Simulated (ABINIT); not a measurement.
ABINIT 10.0.3, DFT, PBE, plane waves, JTH v2.0 PBE PAW: a series of growing systems, each on 16 ranks. The k mesh and basis are held over the series and aren't claimed converged, least of all for the small cells.

```yaml
task: scf
ecut: 15 Ha
pawecutdg: 30 Ha
k mesh (ngkpt): 1×1×1
shiftk: 0×0×0
nstep: 100
tolvrs: 1e-09
occopt: 1
diemac: 12
prtwf: 0
prtden: 0
paral_kgb: 1
ranks over k-points and spins (np_spkpt): 1
ranks over bands (npband): 16
ranks over FFT planes (npfft): 1
wfoptalg: 114
nline: 4 (default)
iscf: 17 (default)
npulayit: 7 (default)
diemix: 0.7 (default)
dielng: 1.07748 (default)
kptopt: 1 (default)
```

Hardware: AMD EPYC (Zen 5), 96 cores on 1 socket, no SMT, 12 L3 cache groups.

Wall times, medians of two to five repeats, each run alone on the node (launch to exit). Processes are pinned to neighbouring cores unless said otherwise. Build: conda-forge: MPICH, OpenBLAS, FFTW3, no OpenMP, no ScaLAPACK. Other compilers and libraries give other times. Scratch files lie in a memory file system.

Measured:

| system | nband | bandpp | bands | SCF iterations | wall time | peak memory |
|---|---|---|---|---|---|---|
| diamond-structure Si, atoms displaced (Si8), 8 atoms | 32 | 2 | 32 | 11 | 1.9 s | 1.2 GiB |
| diamond-structure Si, atoms displaced (Si16), 16 atoms | 64 | 4 | 64 | 10 | 3.9 s | 2.0 GiB |

Still to run:

| system | nband | bandpp | bands |
|---|---|---|---|
| diamond-structure Si, atoms displaced (Si32), 32 atoms | 96 | 6 | 96 |
| diamond-structure Si, atoms displaced (Si64), 64 atoms | 160 | 10 | 160 |

Q: Extrapolate to the larger systems: what do they cost?

A: The two largest measured give a power of ln(3.9/1.9) / ln(16/8) = 1.04 in the count of atoms; the table sets what it predicts beside the runs.

| system | time by that power | SCF iterations | wall time | peak memory |
|---|---|---|---|---|
| diamond-structure Si, atoms displaced (Si32), 32 atoms | 8.0 s | 10 | 8.6 s | 3.6 GiB |
| diamond-structure Si, atoms displaced (Si64), 64 atoms | 16 s | 10 | 25 s | 6.9 GiB |

From the smallest system to the largest the time grows as the power 1.2 of the count of atoms; from step to step the powers are 1.0, 1.1, 1.5. The largest part is potentials (rhotov, setvtr, PAW on-site terms) (53 %) in the smallest system and still the same (37 %) in the largest.
